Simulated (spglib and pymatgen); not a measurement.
## Sr$_{2}$InF$_{7}$: one structure

The cell below is in an arbitrary setting: basis, origin, orientation and order of atoms are not standard.

```
Sr2InF7
1.0
   -3.24240    -4.60959    13.73104
    1.23770    -0.05471   -15.73269
    6.42505    -4.44323   -10.95943
F In Sr
28 4 8
Direct
  0.52064   0.96504   0.35795
  0.97344   0.32984   0.56145
  0.38564   0.49124   0.66685
  0.33034   0.52604   0.79115
  0.56934   0.87444   0.14425
  0.11374   0.80944   0.50775
  0.27064   0.41204   0.09985
  0.93504   0.87944   0.44355
  0.91464   0.34734   0.68335
  0.61884   0.47524   0.41605
  0.41324   0.83784   0.67555
  0.02874   0.29504   0.43715
  0.56284   0.20424   0.30765
  0.42404   0.94164   0.78475
  0.94584   0.98324   0.55275
  0.74024   0.34584   0.81225
  0.78974   0.94664   0.08405
  0.93584   0.47324   0.06275
  0.24534   0.01164   0.72055
  0.08844   0.40904   0.12845
  0.83844   0.85604   0.87035
  0.27774   0.08284   0.93585
  0.44444   0.47374   0.54495
  0.40264   0.93194   0.08675
  0.95644   0.88914   0.14155
  0.08134   0.73824   0.29245
  0.42324   0.34784   0.16555
  0.79624   0.61684   0.92065
  0.08314   0.10154   0.70205
  0.02534   0.96894   0.27685
  0.27594   0.71954   0.52625
  0.33374   0.85214   0.95145
  0.63804   0.31474   0.44705
  0.38074   0.28714   0.00115
  0.97834   0.53394   0.22715
  0.66384   0.94914   0.33845
  0.69524   0.87194   0.88985
  0.00554   0.41194   0.87635
  0.72104   0.50634   0.78125
  0.35354   0.40914   0.35195
```

What is the symmetry of this crystal? Give space group, standard cell and sites.

Monoclinic, point group 2/m, Pearson symbol mP40; the primitive cell holds 40 atoms. Sites, in one of the equivalent choices of origin:

Space group P2₁/c (No. 14); a = 5.457 Å, b = 12.303 Å, c = 8.304 Å, α = 90.00°, β = 90.65°, γ = 90.00°

| atom | site | symmetry | x | y | z |
|---|---|---|---|---|---|
| Sr | 4e | 1 | 0.7629 | 0.2214 | 0.0543 |
| Sr | 4e | 1 | 0.2364 | 0.0624 | 0.3246 |
| In | 4e | 1 | 0.2789 | 0.3753 | 0.2874 |
| F | 4e | 1 | 0.2075 | 0.1417 | 0.0353 |
| F | 4e | 1 | 0.3666 | 0.9273 | 0.1254 |
| F | 4e | 1 | 0.4940 | 0.2291 | 0.2983 |
| F | 4e | 1 | 0.4940 | 0.3958 | 0.0741 |
| F | 4e | 1 | 0.0113 | 0.2450 | 0.3064 |
| F | 4e | 1 | 0.0128 | 0.3961 | 0.0896 |
| F | 4e | 1 | 0.2017 | 0.5428 | 0.2866 |

The structure is the DFT-relaxed one (GGA, GGA+U or r2SCAN) of Materials Project entry mp-14283. (spglib and pymatgen; tolerance 0.01 Å.)
